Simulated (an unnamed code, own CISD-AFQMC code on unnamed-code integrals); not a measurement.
H2AlBCl, SMILES `[AlH2][B-]Cl` (singlet; the order of the spin states depends on the level) (charge -1, multiplicity 1). This singlet lies 0.08 eV below the relaxed triplet at the level frozen-core CCSD(T)/aug-cc-pVTZ // B3LYP-D3(BJ)/def2-TZVPD (unnamed code); other levels give the other order.

Cartesian coordinates (Å):
SMILES: Cl[B-][AlH2]
```xyz
5

Al    -0.7837     0.0262    -0.2423
B      1.1429    -0.0405     0.2850
Cl     2.8879    -0.1275     0.0105
H     -1.6837    -1.2903     0.0214
H     -1.5634     1.4321    -0.0746
```
Charge -1, spin multiplicity 1.

Frozen-core energies in aug-cc-pVDZ from the unnamed code at a geometry from B3LYP-D3(BJ)/def2-TZVPD; the HF reference has <S^2> = 0.00 (restricted, and unstable towards unrestricted orbitals) and the T1 diagnostic is 0.020.

```
level    energy (Ha)
-------  -----------
HF        -727.22684
MP2       -727.54135
CCSD      -727.58410
CCSD(T)   -727.59878
```

Problem. Estimate the energies of CCSDT, phaseless AFQMC, CISD trial (own CISD-AFQMC code on the unnamed code integrals; ±0.40 mHa) and CCSDT(Q), and give each level's difference from CCSDT(Q).

Solution. 
| level | energy (Ha) | difference from CCSDT(Q) (mHa) |
|---|---|---|
| MP2 | -727.54135 | 60.33 |
| CCSD | -727.58410 | 17.58 |
| CCSD(T) | -727.59878 | 2.90 |
| CCSDT | -727.60040 | 1.28 |
| phaseless AFQMC, CISD trial (own CISD-AFQMC code on the unnamed code integrals; ±0.40 mHa) | -727.59994 | 1.74 |
| CCSDT(Q) | -727.60168 | 0.00 |
